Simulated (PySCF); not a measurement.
Gas-phase reaction: InH₂Cl + HCl ⇌ InH₃ + Cl₂

Computed with PySCF and rigid-rotor harmonic-oscillator thermochemistry at 1 bar. † marks an energy on the PBE0/def2-TZVP geometry and frequencies. All species are closed-shell singlets. In: scalar-relativistic def2 core potential, no spin-orbit coupling. InH₂Cl, InH₃: computed as isolated molecules; such fragments, hydroxides, amides, oligomers or adducts are transient or little studied in the gas.

ωB97M-V/def2-TZVP† gives ΔH°(298 K) = 294 kJ.

### Question
What do HF/def2-TZVP†, r2SCAN/def2-TZVP†, PBE0/def2-SVP† give?

### Answer
HF/def2-TZVP†: 319 kJ; r2SCAN/def2-TZVP†: 302 kJ; PBE0/def2-SVP†: 311 kJ. For scale, ΔH°(298 K) is 294 kJ at this level, 297 kJ at ωB97X-V/def2-TZVP†, and runs from 237 to 333 kJ over the 18 levels computed.
